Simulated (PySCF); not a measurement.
Gas-phase reaction: 3 GaH2Cl = GaCl3 + 4 H + 2 GaH

Computed with PySCF and rigid-rotor harmonic-oscillator thermochemistry at 1 bar. † marks an energy on the PBE0/def2-TZVP geometry and frequencies; other levels use their own. MP2 and CCSD(T) freeze the core. Open shells (unrestricted): H (multiplicity 2); the rest are closed-shell singlets. B3LYP is the form with VWN-RPA correlation. Ga: all electrons, no relativistic terms. GaH2Cl, GaH: computed as isolated molecules; such fragments, hydroxides, amides, oligomers or adducts are transient or little studied in the gas. MP2 isn't extrapolated to the basis-set limit. CCSD(T) isn't extrapolated to the basis-set limit.

```json
[
 {"level": "B3LYP/def2-TZVP†", "ΔH°(298 K), kJ": "1041"},
 {"level": "CCSD(T)/def2-TZVPP†", "ΔH°(298 K), kJ": "1066"},
 {"level": "MP2/def2-SVP†", "ΔH°(298 K), kJ": "?"},
 {"level": "PBE/def2-SVP", "ΔH°(298 K), kJ": "?"},
 {"level": "PBE0/def2-QZVP†", "ΔH°(298 K), kJ": "1043"},
 {"level": "PBE0/def2-SVP†", "ΔH°(298 K), kJ": "?"},
 {"level": "PBE0/def2-TZVP", "ΔH°(298 K), kJ": "1037"},
 {"level": "LDA/def2-TZVP†", "ΔH°(298 K), kJ": "?"}
]
```

### Question
Fill in the missing entries.

### Answer

- MP2/def2-SVP†, ΔH°(298 K), kJ: 1001
- PBE/def2-SVP, ΔH°(298 K), kJ: 1018
- PBE0/def2-SVP†, ΔH°(298 K), kJ: 1038
- LDA/def2-TZVP†, ΔH°(298 K), kJ: 1162
